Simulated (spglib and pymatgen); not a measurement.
Space group Aem2 (No. 39); a = 6.3162 Å, b = 5.4162 Å, c = 5.4749 Å, α = β = γ = 90.00°

| atom | site | symmetry | x | y | z |
|---|---|---|---|---|---|
| Tl | 4c | .m. | 0.2535 | 0.2500 | 0.2202 |
| F | 4c | .m. | 0.6474 | 0.2500 | 0.1978 |

Q: List all atoms of the conventional cell.

A: 8 atoms, in fractional coordinates:

```tsv
atom	x	y	z
Tl	0.2535	0.2500	0.2202
Tl	0.2535	0.7500	0.7202
Tl	0.7465	0.2500	0.7202
Tl	0.7465	0.7500	0.2202
F	0.3526	0.2500	0.6978
F	0.3526	0.7500	0.1978
F	0.6474	0.2500	0.1978
F	0.6474	0.7500	0.6978
```

The structure is the DFT-relaxed one (GGA, GGA+U or r2SCAN) of Materials Project entry mp-558134. Analysis: spglib and pymatgen, 0.01 Å.
